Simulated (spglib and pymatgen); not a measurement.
The cell below is in an arbitrary setting: basis, origin, orientation and order of atoms are not standard.

```
CELL_PARAMETERS angstrom
      0.00000     7.09215     7.35550
      7.09215     7.09215     7.35550
     -7.09215     7.09215     0.00000
ATOMIC_POSITIONS crystal
  In 0.37689 0.88007 0.32554
  In 0.05672 0.44579 0.73907
  In 0.02715 0.20713 0.15949
  In 0.05672 0.94579 0.73907
  In 0.02916 0.95957 0.25285
  In 0.02916 0.45957 0.25285
  In 0.75435 0.50261 0.64370
  In 0.01337 0.22091 0.85511
  In 0.05873 0.69823 0.64370
  In 0.07251 0.68445 0.32554
  In 0.33153 0.40275 0.85511
  In 0.70899 0.02529 0.15949
  Ru 0.54294 0.95268 0.40014
  Ru 0.23458 0.76104 0.40014
  Ru 0.85130 0.14432 0.09178
  Ru 0.54294 0.95268 0.09178
```

Question: Find the space group, the conventional cell and the occupied Wyckoff positions.

Answer: Tetragonal, point group -42m, Pearson symbol tP16; the primitive cell holds 16 atoms. Sites, in one of the equivalent choices of origin:

Space group P-4n2 (No. 118); a = b = 7.092 Å, c = 7.356 Å, α = β = γ = 90.00°

| atom | site | symmetry | x | y | z |
|---|---|---|---|---|---|
| In | 4e | 2.. | 0.0000 | 0.0000 | 0.2431 |
| In | 8i | 1 | 0.6522 | 0.1591 | 0.0113 |
| Ru | 4f | ..2 | 0.3458 | 0.1542 | 0.2500 |

Structure: Materials Project mp-672326, relaxed with DFT. By spglib and pymatgen, symprec 0.01 Å.
